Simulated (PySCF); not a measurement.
Gas-phase reaction: ZrCl4.H2O + O ⇌ ZrCl2(OH)2 + 2 Cl

Method: PySCF energies plus ideal-gas RRHO corrections (1 bar). † marks an energy on the PBE0/def2-TZVP geometry and frequencies; other levels use their own. MP2 freezes the core. Open shells (unrestricted): O (multiplicity 3), Cl (multiplicity 2); the rest are closed-shell singlets. Spin-orbit splitting is ignored; it lowers the true energy and changes the entropy of O, Cl. B3LYP is the form with VWN-RPA correlation. Zr: scalar-relativistic def2 core potential, no spin-orbit coupling. Adducts (ZrCl4.H2O) have no counterpoise correction, and HF, PBE, BLYP, B3LYP and PBE0 lack dispersion. ZrCl4.H2O, ZrCl2(OH)2: computed as isolated molecules; such fragments, hydroxides, amides, oligomers or adducts are transient or little studied in the gas. MP2 isn't extrapolated to the basis-set limit.

```tsv
level	ΔH°(298 K), kJ
B3LYP/def2-TZVP†	?
BLYP/def2-TZVP†	-19
MP2/def2-SVP†	24
MP2/def2-TZVPP†	?
PBE/def2-SVP	25
PBE/def2-TZVP†	14
PBE0/def2-SVP†	?
r2SCAN/def2-TZVP†	?
LDA/def2-TZVP†	22
ωB97M-V/def2-TZVP†	40
ωB97X-V/def2-TZVP†	30
```

Question: Fill in the missing entries.

Answer: 
- B3LYP/def2-TZVP†, ΔH°(298 K), kJ: 3
- MP2/def2-TZVPP†, ΔH°(298 K), kJ: 37
- PBE0/def2-SVP†, ΔH°(298 K), kJ: 47
- r2SCAN/def2-TZVP†, ΔH°(298 K), kJ: 44
